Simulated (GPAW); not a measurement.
# 1 ML Co on Ag(111), fcc site, 3 substrate layers: which magnetic order is lowest, part 2 of 2

Does 1 ML Co on Ag(111), fcc site, 3 substrate layers prefer parallel or opposed moments, or none?

GPAW 26.7.0; PBE; plane waves with GPAW's PAW setups, scalar-relativistic.

So far. Step 2 (Start 1: ferro +): After 22 cycles the largest moment stands at 1.95 μB.

## Step 3: Run 2 (antiferro q=(0,1/2,0) +-)

An opposed order shows whether the pairs that it reverses prefer unlike signs.

The cell is doubled to 8 atoms to hold this order. Its mesh is chosen so that both cells sample the same points.

The input, order2.py:

```python
import json
import numpy as np
from ase import Atoms
from ase.parallel import paropen, parprint
from gpaw import GPAW

atoms = Atoms(['Ag', 'Ag', 'Ag', 'Ag', 'Ag', 'Ag', 'Co', 'Co'],
    cell=[[2.888885, 0.0, 0.0],
         [-2.888884, 5.003696, 0.0],
         [0.0, 0.0, 20.833689]],
    scaled_positions=[[0.0, 0.0, 0.335994],
         [0.0, 0.5, 0.335994],
         [0.666667, 0.1666665, 0.449213],
         [0.666667, 0.6666665, 0.449213],
         [0.333333, 0.3333335, 0.562432],
         [0.333333, 0.8333335, 0.562432],
         [0.0, 0.0, 0.664006],
         [0.0, 0.5, 0.664006]],
    pbc=True,
    magmoms=[0.0, 0.0, 0.0, 0.0, 0.0, 0.0, 2.0, -2.0])
atoms.calc = GPAW(mode={'name': 'pw', 'ecut': 500},
    xc='PBE',
    kpts={'size': (14, 7, 1), 'gamma': True},
    occupations={'name': 'fermi-dirac', 'width': 0.05},
    convergence={'density': 1e-05, 'energy': 1e-05},
    maxiter=250,
    symmetry={'tolerance': 1e-4},
    txt='order2.txt')
e = atoms.get_potential_energy(force_consistent=True)
res = {'free_energy': e, 'energy_sigma0': atoms.get_potential_energy(), 'fermi_energy': atoms.calc.get_fermi_level()}
res['moments'] = atoms.get_magnetic_moments().tolist()
res['total'] = atoms.get_magnetic_moment()
parprint('site moments (muB):', np.round(res['moments'], 3))
parprint(f"total moment: {res['total']:.3f} muB")
parprint(f'free energy: {e:.6f} eV')
atoms.calc.write('order2.gpw')
with paropen('results.json', 'w') as f:
    json.dump(res, f)
```

The run is started by

```bash
$ OMP_NUM_THREADS=1 mpirun -n 4 gpaw python order2.py > order2.log
```

Numbers of over 12 decimals in the logs are rounded to 6 here.

The program printed:

```text
site moments (muB): [ 0.002 -0.002  0.002 -0.002 -0.008  0.008  1.849 -1.849]
total moment: 0.000 muB
free energy: -29.023924 eV

--- order2.txt ---
Input parameters:
  mode=PW(ecut=500),
  convergence={'density': 1e-05, 'energy': 1e-05},
  kpts=MonkhorstPack(size=(14, 7, 1), gamma=True),
  maxiter=250,
  occupations=Occupations(name='fermi-dirac', width=0.05),
  symmetry=Symmetry(tolerance=0.0001),
  xc=XC(name='PBE')

Diagonalizing LCAO Hamiltonian
Converting LCAO to pw mode

         Co
          ACo

            Ag

             Ag
               Ag

         Ag
           Ag

Atoms  # Å, Bohr magnetons
|   | symbol |         x |        y |         z |    initial magnetic moments |
|---|--------|-----------|----------|-----------|-----------------------------|
| 0 |     Ag |  0.000000 | 0.000000 |  6.999995 | ( 0.0000,  0.0000,  0.0000) |
| 1 |     Ag | -1.444442 | 2.501848 |  6.999995 | ( 0.0000,  0.0000,  0.0000) |
| 2 |     Ag |  1.444444 | 0.833948 |  9.358764 | ( 0.0000,  0.0000,  0.0000) |
| 3 |     Ag |  0.000002 | 3.335796 |  9.358764 | ( 0.0000,  0.0000,  0.0000) |
| 4 |     Ag | -0.000001 | 1.667900 | 11.717533 | ( 0.0000,  0.0000,  0.0000) |
| 5 |     Ag | -1.444443 | 4.169748 | 11.717533 | ( 0.0000,  0.0000,  0.0000) |
| 6 |     Co |  0.000000 | 0.000000 | 13.833694 | ( 0.0000,  0.0000,  2.0000) |
| 7 |     Co | -1.444442 | 2.501848 | 13.833694 | ( 0.0000,  0.0000, -2.0000) |

Unit cell  # Å
| periodic |         x |        y |         z |   lengths |     angles |
|----------|-----------|----------|-----------|-----------|------------|
|      yes |  2.888885 | 0.000000 |  0.000000 |  2.888885 |  90.000000 |
|      yes | -2.888884 | 5.003696 |  0.000000 |  5.777770 |  90.000000 |
|      yes |  0.000000 | 0.000000 | 20.833689 | 20.833689 | 119.999989 |

Number of symmetries: 1

BZ-sampling:
  Number of BZ points: 98
  Number of IBZ points: 50

  Monkhorst-Pack size: [14, 7, 1]
  Monkhorst-Pack shift: [0.035714, 0.0, 0.0]

Plane wave coefficients: 7688
Cutoff: 500.0 eV

Spin-components: 2 (collinear spins)
Bands:           76
Projectors:      48
Spin-degeneracy: 1
Datatype:        complex128

Parallelization:
  kpt:    4
  domain: 1
  band:   1

Density:
  Valence electrons: 120.0
  Components: 2
  Grid points: [ 15  30 108]
  Charge: 0.0  # |e|

Potential:
  Grid points: [ 15  30 108]

[... setups left out ...]
Reference energy: -943392.377934  # eV

eigensolver:
  PPCG
  Converge bands: occupied
  niter=2

density mixing:
  MSR1-Mixer
  Pratt-step length: 0.05
  Maximum mixing coefficient: 0.75
  Old densities: 10
  SVD Regularization: 0.005
  Good broyden scale: 1.0
  Trust region scale: 1.0
  Backstep threshold: 4.0
  History deletion threshold: 6.0
  Fourier metric: weight=20.0, sigma=0.015

occupation numbers:
  Fermi-Dirac:
    width: 0.0500  # eV

poisson solver:
  ecut: 4000.0  # eV

xc functional:
  name: PBE with 2 nearest neighbor stencil

convergence criteria:
- Maximum integral of absolute [dens]ity change: 1e-05 electrons / valence electron
- Maximum [total energy] change in last 3 cyles: 1e-05 eV / valence electron
- Maximum integral of absolute [eigenst]ate change: 4e-08 eV^2 / valence electron
maximum number of iterations: 250

SCF iterations
|iter     |      energy | eigst |  dens |  magmom |
|---------|-------------|-------|-------|---------|
|iter:   1|       0s |  -39.712024 | -0.19 |       |  +0.0000|
|iter:   2|      24s |  -40.525228 | -0.96 | -0.92 |  -0.0000|
|iter:   3|      48s |  -30.530515 | -1.41 | -0.91 |  +0.0000|
|iter:   4|      71s |  -30.115338 | -1.86 | -1.24 |  -0.0000|
|iter:   5|      95s |  -29.080264 | -2.26 | -1.29 |  -0.0000|
|iter:   6|     119s |  -28.967997 | -2.15 | -1.60 |  +0.0000|
|iter:   7|     142s |  -28.903770 | -2.97 | -1.74 |  -0.0000|
|iter:   8|     166s |  -28.893134 | -3.50 | -2.00 |  +0.0000|
|iter:   9|     189s |  -28.912497 | -3.54 | -2.10 |  -0.0000|
|iter:  10|     213s |  -28.913683 | -3.54 | -2.25 |  +0.0000|
[... 23 iterations left out ...]
|iter:  34|     783s |  -28.993595c| -6.15 | -3.94 |  +0.0001|
|iter:  35|     806s |  -28.993585c| -6.13 | -4.13 |  +0.0000|
|iter:  36|     830s |  -28.993643c| -6.13 | -4.20 |  +0.0000|
|iter:  37|     854s |  -28.993645c| -6.02 | -4.16 |  +0.0002|
|iter:  38|     877s |  -28.993678c| -6.02 | -3.92 |  +0.0000|
|iter:  39|     901s |  -28.993683c| -6.49 | -4.30 |  -0.0000|
|iter:  40|     924s |  -28.993689c| -7.86c| -4.51 |  +0.0000|
|iter:  41|     947s |  -28.993697c| -7.64c| -4.90 |  -0.0000|
|iter:  42|     970s |  -28.993703c| -7.94c| -4.80 |  -0.0000|
|iter:  43|     994s |  -28.993710c| -7.97c| -5.18c|  +0.0000|

Converged in 43 steps
Energy contributions relative to reference atoms: (reference = -943392.377934)

Energy contributions:
  Kinetic:           9.388068
  Coulomb:         -13.805845
  Zero:              1.086781
  External:          0.000000
  Xc:              -25.632501
  Entropy:          -0.060428
  Spinorbit:         0.000000
  ----------------------------
  Free energy:     -29.023924
  Extrapolated:    -28.993710

dipole moment: (-16.735646, -28.947650, -0.008290)  # |e|*Ang

Total magnetic moment: (0.000000, 0.000000, 0.000001)

Local magnetic moments
|        x |        y |         z |
|----------|----------|-----------|
| 0.000000 | 0.000000 |  0.002373 |  # Ag   0
| 0.000000 | 0.000000 | -0.002374 |  # Ag   1
| 0.000000 | 0.000000 |  0.002118 |  # Ag   2
| 0.000000 | 0.000000 | -0.002119 |  # Ag   3
| 0.000000 | 0.000000 | -0.007822 |  # Ag   4
| 0.000000 | 0.000000 |  0.007821 |  # Ag   5
| 0.000000 | 0.000000 |  1.848507 |  # Co   6
| 0.000000 | 0.000000 | -1.848505 |  # Co   7

Fermi level: 1.049
Eigenvalues  # (at kpt = [0.000, 0.000, 0.000])
| band index |      eig [eV] | occ [0-1] |      eig [eV] | occ [0-1] |
|------------|---------------|-----------|---------------|-----------|
|          0 |       -54.560 |     1.000 |       -54.560 |     1.000 |
|        ... |               |           |               |           |
|         52 |        -1.437 |     1.000 |        -1.437 |     1.000 |
|         53 |        -0.837 |     1.000 |        -0.837 |     1.000 |
|         54 |        -0.797 |     1.000 |        -0.797 |     1.000 |
|         55 |        -0.565 |     1.000 |        -0.565 |     1.000 |
|         56 |         0.044 |     1.000 |         0.044 |     1.000 |
|         57 |         0.160 |     1.000 |         0.160 |     1.000 |
|         58 |         0.572 |     1.000 |         0.572 |     1.000 |
|         59 |         0.763 |     0.997 |         0.763 |     0.997 |
|         60 |         1.298 |     0.007 |         1.298 |     0.007 |
|         61 |         1.376 |     0.001 |         1.376 |     0.001 |
|         62 |         1.512 |     0.000 |         1.512 |     0.000 |
|         63 |         1.512 |     0.000 |         1.512 |     0.000 |
|         64 |         1.948 |     0.000 |         1.948 |     0.000 |
|         65 |         2.476 |     0.000 |         2.476 |     0.000 |
|         66 |         2.800 |     0.000 |         2.800 |     0.000 |
|         67 |         5.102 |     0.000 |         5.102 |     0.000 |
|        ... |               |           |               |           |
|         75 |         9.367 |     0.000 |         9.367 |     0.000 |

No gap
No difference between direct/indirect transitions
```

It took 17 min on 4 MPI ranks of Arm Neoverse V2, shared host; peak memory 2.2 GiB.

Spin moment in the augmentation sphere by atom:

```csv
atom,spin moment in the augmentation sphere (μB)
Ag1,0.00
Ag2,0.00
Ag3,0.00
Ag4,0.00
Ag5,-0.01
Ag6,0.01
Co7,1.85
Co8,-1.85
```

Read from the output:

- magnetization: 0 μB
- final state: antiferromagnetic

It lies 141 meV a seeded atom over the first start, and its largest moment is 1.85 μB against 1.95 μB.

## Step 4: Order 3, typed as no spin polarisation

A run without seeds gives the energy of the state without moments.

The input, nospin.py:

```python
import json
import numpy as np
from ase import Atoms
from ase.parallel import paropen, parprint
from gpaw import GPAW

atoms = Atoms(['Ag', 'Ag', 'Ag', 'Co'],
    cell=[[2.888885, 0.0, 0.0],
         [-1.444442, 2.501848, 0.0],
         [0.0, 0.0, 20.833689]],
    scaled_positions=[[0.0, 0.0, 0.335994],
         [0.666667, 0.333333, 0.449213],
         [0.333333, 0.666667, 0.562432],
         [0.0, 0.0, 0.664006]],
    pbc=True)
atoms.calc = GPAW(mode={'name': 'pw', 'ecut': 500},
    xc='PBE',
    kpts={'size': (14, 14, 1), 'gamma': True},
    occupations={'name': 'fermi-dirac', 'width': 0.05},
    convergence={'density': 1e-05, 'energy': 1e-05},
    maxiter=250,
    symmetry={'tolerance': 1e-4},
    txt='nospin.txt')
e = atoms.get_potential_energy(force_consistent=True)
res = {'free_energy': e, 'energy_sigma0': atoms.get_potential_energy(), 'fermi_energy': atoms.calc.get_fermi_level()}
parprint(f'free energy: {e:.6f} eV')
atoms.calc.write('nospin.gpw')
with paropen('results.json', 'w') as f:
    json.dump(res, f)
```

The run is started by

```bash
$ OMP_NUM_THREADS=1 mpirun -n 4 gpaw python nospin.py > nospin.log
```

The program printed:

```text
free energy: -14.155985 eV

--- nospin.txt ---
Input parameters:
  mode=PW(ecut=500),
  convergence={'density': 1e-05, 'energy': 1e-05},
  kpts=MonkhorstPack(size=(14, 14, 1), gamma=True),
  maxiter=250,
  occupations=Occupations(name='fermi-dirac', width=0.05),
  symmetry=Symmetry(tolerance=0.0001),
  xc=XC(name='PBE')

Diagonalizing LCAO Hamiltonian
Converting LCAO to pw mode

       Co

        Ag

           Ag

[...]
|          0 |       -54.715 |     2.000 |
|        ... |               |           |
|         23 |        -2.663 |     2.000 |
|         24 |        -2.613 |     2.000 |
|         25 |        -2.293 |     2.000 |
|         26 |        -2.293 |     2.000 |
[...]
|         36 |         6.947 |     0.000 |
|         37 |         7.289 |     0.000 |
|         38 |         9.614 |     0.000 |
|         39 |        10.266 |     0.000 |

No gap
No difference between direct/indirect transitions

[key lines of the parts left out:]
Free energy:     -14.155985
Converged in 17 steps
dipole moment: (-8.364784, -14.468118, -0.043049)  # |e|*Ang
Fermi level: 0.856
```

Elapsed: 23 s, on 4 MPI ranks; peak memory 0.85 GiB.

Read from the output:

| Quantity | Value |
| --- | --- |
| final state | non-magnetic (no spin polarisation) |

It lies 497 meV a seeded atom over the first start.

## Step 5: The states side by side

These are free energies at a smearing of 0.05 eV, so its entropy term is in the differences. They are divided by the number of seeded atoms, so that cells of unlike size compare. Wavevectors q in the names are fractions of the reciprocal vectors of the first run's cell.

Orders:

```csv
start,final state,typed order kept,energy over the lowest (meV a seeded atom),largest site moment (μB),net moment (μB a primitive cell),mesh matched,CPU time (s)
ferro +,ferromagnetic,yes,0,1.949,1.944,yes,217.5
"antiferro q=(0,1/2,0) +-",antiferromagnetic,yes,141.3,1.849,0,yes,4105
no spin polarisation,non-magnetic,-,497.3,0,0,yes,89.77
```

## Step 6: Outcome

| Item | Value |
| --- | --- |
| lowest state found | ferromagnetic (typed ferro +) |
| largest site moment | 1.95 μB |
| next state | antiferromagnetic, 141 meV a seeded atom higher |
| energy gained by spin polarisation | 497 meV a seeded atom |

**Reading.** The lowest state found is ferromagnetic, reached from the start ferro +, with moments up to 1.95 μB. The next state costs 141 meV a seeded atom. This is the lowest of 3 finished starts, no proof of the ground state.

[Logs and program files are shortened in this print: banners, set-up blocks, solver, clock and traceback lines can be left out without a mark of their own.]

[Logs are printed without paths, hosts, clocks, repeated set-up lines and the standing remarks that a program may print on its own settings, such as how far it seeks lower states.]

[Hosts, paths, dates, database ids (printed as entryN), source tags and the programs' standing remarks are cut or masked in the printed files.]

[Where a cell is said to come from a database of computed structures, the database is the Materials Project.]
